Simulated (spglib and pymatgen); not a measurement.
**NaTbCl4 structure problem**

NaTbCl4: triclinic, a = 6.6191 Å, b = 6.7231 Å, c = 6.9481 Å, α = 89.52°, β = 88.16°, γ = 78.93°.

Problem. Compute d for (2 -1 -1) and (2 -1 3) and their interplanar angle.

Solution. d(2 -1 -1) = 2.507 Å, d(2 -1 3) = 1.783 Å, angle between normals 71.5°; both lie in the zone [-1 -2 0].

Problem. Give the spacings of the planes (332) and (0 -1 2) and the angle between them.

Solution. d(332) = 1.555 Å, d(0 -1 2) = 3.070 Å, angle between normals 83.7°; both lie in the zone [8 -6 -3].

Problem. Give the spacings of the planes (230) and (0 3 -2) and the angle between them.

Solution. d(230) = 2.008 Å, d(0 3 -2) = 1.856 Å, angle between normals 47.0°; both lie in the zone [-3 2 3].

The structure is the DFT-relaxed one (GGA, GGA+U or r2SCAN) of Materials Project entry mp-1209961. By spglib and pymatgen, symprec 0.01 Å.
